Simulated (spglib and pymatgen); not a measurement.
Simulated powder pattern, Cu Kα, λ = 1.54184 Å (kinematic, ideal powder, no thermal factors, no anomalous dispersion; the 14 strongest lines at most, above 1 %, up to 2θ = 90°):

```csv
2θ (°),I/Imax (%)
18.95,28
24.28,56
24.76,59
31.53,46
32.75,43
36.24,91
37.04,91
37.22,100
37.47,61
38.44,23
38.74,38
46.10,98
53.61,23
59.24,22
```

### Question
Pick the candidate that matches the pattern.
A) Dy3(SiNi3)2, Im-3m (No. 229), a = b = c = 8.7002 Å, α = β = γ = 90.00°
B) Ce2Co3Si5, Ibam (No. 72), a = 9.6534 Å, b = 11.2848 Å, c = 5.6290 Å, α = β = γ = 90.00°
C) Dy2Co3Si5, Ibam (No. 72), a = 9.5690 Å, b = 11.1290 Å, c = 5.5420 Å, α = β = γ = 90.00°
D) Dy2Co3Si5, C2/c (No. 15), a = 10.6790 Å, b = 11.3514 Å, c = 5.4728 Å, α = γ = 90.00°, β = 118.69°

### Answer
D, Dy2Co3Si5, C2/c (No. 15), a = 10.6790 Å, b = 11.3514 Å, c = 5.4728 Å, α = γ = 90.00°, β = 118.69°

Other candidates: Ce2Co3Si5, DFT-relaxed, Materials Project mp-1189037; Dy2Co3Si5, DFT-relaxed, Materials Project mp-1188881; Dy3(SiNi3)2, DFT-relaxed, Materials Project mp-1191905.

Structure: Materials Project mp-15898, relaxed with DFT. By spglib and pymatgen, symprec 0.01 Å.
